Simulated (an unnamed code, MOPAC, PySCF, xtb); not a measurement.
Dimer: H2O (SMILES O) (first 3 atoms) with C3H8O (SMILES CC(C)O); geometry from B3LYP-D3(BJ)/def2-TZVP, rigid monomers moved along the line of their centres of mass till H3···O7 is 2.16 Å.
(charge 0, multiplicity 1):
```xyz
15

O     -0.510    -0.250     0.820
H     -0.896     0.489     0.341
H     -0.840    -0.169     1.732
C      1.100    -1.166     4.198
C      0.192     0.006     4.536
C      0.762     1.339     4.092
O     -1.087    -0.130     3.878
H      2.062    -1.063     4.703
H      1.272    -1.213     3.121
H      0.657    -2.112     4.520
H      0.015     0.033     5.618
H      0.070     2.148     4.327
H      0.942     1.332     3.015
H      1.708     1.533     4.600
H     -1.476    -0.975     4.132
```

Interaction energies are E(AB) − E(A) − E(B) at the monomers' geometry in the complex; basis-set methods are counterpoise corrected. Rows marked so take none.

Cores are frozen in the correlated methods. Rows in 6-31G*, STO-3G carry no dispersion term and start afresh at each structure (6-31G* with six Cartesian d functions). The state reached by AM1 isn't checked.

The values were computed with the unnamed code (Gaussian orbitals); MOPAC for AM1 (differences of heats of formation); PySCF for 6-31G* rows, STO-3G rows, the dispersion terms; xtb for the GFN methods. Values without a source in brackets are computed.

```csv
level,interaction energy (kcal/mol)
GFN-FF,-6.15
AM1,-3.34
HF/STO-3G (no counterpoise),-3.96
HF/6-31G* (no counterpoise),-6.27
PBE-D4/def2-TZVPPD,-6.10
PBE0/def2-TZVPPD,-5.21
PBE0-D3(BJ)/def2-TZVPPD,-6.12
M06-2X/6-31G* (no counterpoise),-8.53
SCS-MP2/aug-cc-pVDZ,(withheld)
```

Question: Fill in the missing entries.

Answer: 
- SCS-MP2/aug-cc-pVDZ, interaction energy (kcal/mol): -4.95

The unnamed code is a quantum-chemistry and plane-wave program.
